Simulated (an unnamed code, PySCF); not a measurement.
Isomers of C2H5B. Isolated molecules, 0 K electronic values unless said otherwise. One relaxed conformer stands for each flexible species; it need not be the lowest. Strings in code marks are SMILES.

Quantity: electronic energy of isomers of C2H5B relative to `BC=C`, in kcal/mol. The restricted reference of `BC=C` is unstable towards unrestricted orbitals.

Level 1: frozen-core CCSD(T)/cc-pVTZ // B3LYP-D3(BJ)/def2-TZVP (unnamed code)
Level 2: frozen-core CCSD(T)/cc-pVDZ // B3LYP-D3(BJ)/def2-TZVP (unnamed code)
Level 3: B3LYP/6-311+G** // B3LYP-D3(BJ)/def2-TZVP (PySCF)
Level 4: HF/3-21G // B3LYP-D3(BJ)/def2-TZVP (PySCF)

```json
[
 {"species": "`B1CC1`", "level 1": "13.4", "level 2": "16.0", "level 3": "13.2", "level 4": "17.5"},
 {"species": "`[H]/B=C/C`", "level 1": "18.3", "level 2": "19.3", "level 3": "17.4", "level 4": "18.9"},
 {"species": "`C=BC`", "level 1": "2.57", "level 2": "5.22", "level 3": "0.31", "level 4": "0.19"}
]
```
